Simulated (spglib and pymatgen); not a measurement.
# Lu₂Au: a form to analyse

Lu$_{2}$Au: orthorhombic, a = 6.9262 Å, b = 4.8097 Å, c = 8.6676 Å, α = 90.00°, β = 90.00°, γ = 90.00°.

Give the spacings of the planes (3 1 -1) and (-1 1 1) and the angle between them.

d(3 1 -1) = 2.024 Å, d(-1 1 1) = 3.595 Å, angle between normals 103.7°; both lie in the zone [1 -1 2].

Compute d for (-2 1 2) and (223) and their interplanar angle.

d(-2 1 2) = 2.358 Å, d(223) = 1.631 Å, angle between normals 71.4°; both lie in the zone [-1 10 -6].

Compute d for (1 -2 3) and (2 0 -1) and their interplanar angle.

d(1 -2 3) = 1.786 Å, d(2 0 -1) = 3.216 Å, angle between normals 89.4°; both lie in the zone [274].

Coordinates from mp-1101816 of the Materials Project (computed, not measured). By spglib and pymatgen, symprec 0.01 Å.
